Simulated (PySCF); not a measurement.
Br4Ge, charge -1, doublet, geometry from GFN2-xTB (a state made from the parent by changing its charge; the spin is typed, not shown lowest). Base run: DF-PBE/6-31G** run with PySCF.

The PySCF input:
```python
from pyscf import gto, scf, dft

mol = gto.M(
    atom='''
Br    2.119597   -1.334254    1.190264
Ge    0.242614    0.095670   -0.057069
Br   -1.086871   -1.653278   -1.237268
Br   -1.304504    0.710286    1.799781
Br    0.049960    2.189776   -1.700599
''',
    basis='6-31g**',
    charge=-1,
    spin=1,
    verbose=4,
)

mf = dft.UKS(mol)
mf.xc = 'pbe'
mf = mf.density_fit(auxbasis='def2-universal-jkfit')
mf.kernel()
```

The base run was repeated with changes; each row names its change, and settings that it needs were set with it.

| change | basis functions | E (Eh) | HOMO (eV) | core-seconds (rough) |
|---|---|---|---|---|
| base | 160 | -12370.52075 | -1.61 | 40 |
| basis = LANL2DZ | ___ | ___ | ___ | 5 |
| basis = 3-21G | 110 | -12312.37473 | -0.96 | 10 |
| basis = pcseg-0 | 110 | -12357.15537 | -1.26 | 20 |
| basis = cc-pVDZ | 135 | ___ | ___ | 30 |
| basis = pcseg-1 | 135 | ___ | ___ | 40 |
| basis = 6-31G* | 160 | -12370.52075 | -1.61 | 60 |
| basis = def2-SVP | 160 | ___ | ___ | 40 |
| basis = aug-cc-pVDZ | 180 | -12371.90536 | -1.84 | 60 |
| basis = pc-2 | 215 | -12372.31725 | -1.69 | 70 |
| basis = pcseg-2 | 215 | -12372.28425 | -1.68 | 80 |
| basis = def2-TZVPP | 240 | -12372.03222 | -1.65 | 60 |
| basis = def2-TZVP | 240 | -12372.03222 | -1.65 | 60 |

### Question
Fill in the missing entries.

### Answer

- basis = LANL2DZ, basis functions: 40
- basis = LANL2DZ, E (Eh): -56.67842
- basis = LANL2DZ, HOMO (eV): -1.62
- basis = cc-pVDZ, E (Eh): -12371.88227
- basis = cc-pVDZ, HOMO (eV): -1.37
- basis = pcseg-1, E (Eh): -12370.65133
- basis = pcseg-1, HOMO (eV): -1.42
- basis = def2-SVP, E (Eh): -12370.51037
- basis = def2-SVP, HOMO (eV): -1.25

Totals compare only among sets that treat the same electrons; sets with core potentials leave the core out.

Open shells are given as the SCF converged; they aren't shown to be the lowest states, and a large step between rows can be another state.
